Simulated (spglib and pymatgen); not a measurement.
Film: Sr4FeMoO8, Cmmm (No. 65), a = 5.5925 Å, b = 12.8144 Å, c = 5.6619 Å, α = β = γ = 90.00°.

Substrate: AlN, P6₃mc (No. 186), a = b = 3.1286 Å, c = 5.0170 Å, α = β = 90.00°, γ = 120.00°; face (001).

Problem. Find a small coincidence cell for low-index faces of Sr4FeMoO8 on AlN (001), and its misfit.

Solution. One answer among several that fit: lattice matching after Zur and McGill, cells up to 250 Å², about 3 % in length and 1 % in angle, strain as put on the film; geometry alone, chemistry at the interface ignored.

| film face | film meshes | substrate meshes | area (Å²) | side 1 (Å) | side 2 (Å) | angle (°) | strain 1 (%) | strain 2 (%) |
|---|---|---|---|---|---|---|---|---|
| (100) | none | – | – | – | – | – | – | – |
| (010) | none | – | – | – | – | – | – | – |
| (001) | none | – | – | – | – | – | – | – |
| (110) | 6 | 28 | 237.3 | 14.34 | 16.55 | 90.0 | +2.5 | -2.5 |

AlN: Structure: Materials Project mp-661, relaxed with DFT.

Coordinates from mp-1218333 of the Materials Project (computed, not measured). By spglib and pymatgen, symprec 0.01 Å.
